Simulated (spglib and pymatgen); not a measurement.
ZrAs2: a form to analyse

This cell was written in a non-standard basis with a shifted origin.

```xyz
12
Lattice="-5.4734 -7.1930 -0.9848 -11.4968 -2.9504 1.5051 3.4702 9.0598 -1.5171" Properties=species:S:1:pos:R:3 pbc="T T T"
As    -4.3080    -2.8109    -0.8424
As   -14.1823    -8.1653     0.3192
As    -2.0142    -0.0563    -0.6236
As    -9.2280    -1.2077    -1.2054
As    -7.2070     1.7081    -0.6479
As    -4.4259     0.8268    -0.7829
As   -10.7299    -3.8881     0.7465
As    -2.1321     3.5813    -0.5642
Zr    -9.5251     3.2803    -0.3680
Zr    -4.9416     3.5995    -1.0505
Zr    -6.4800    -1.0467    -0.5362
Zr   -11.4569    -1.1334     0.6347
```

**Question.** Find the space group, the conventional cell and the occupied Wyckoff positions.

**Answer.** Orthorhombic, point group mmm, Pearson symbol oP12; the primitive cell holds 12 atoms. Sites, in one of the equivalent choices of origin:

Space group Pnma (No. 62); a = 6.8354 Å, b = 3.7090 Å, c = 9.0921 Å, α = β = γ = 90.00°

```
atom  site  symmetry       x       y       z
----  ----  --------  ------  ------  ------
Zr      4c       .m.  0.2745  0.2500  0.3384
As      4c       .m.  0.3823  0.2500  0.0424
As      4c       .m.  0.0838  0.7500  0.1482
```

Structure: Materials Project mp-27606, relaxed with DFT. By spglib and pymatgen, symprec 0.01 Å.
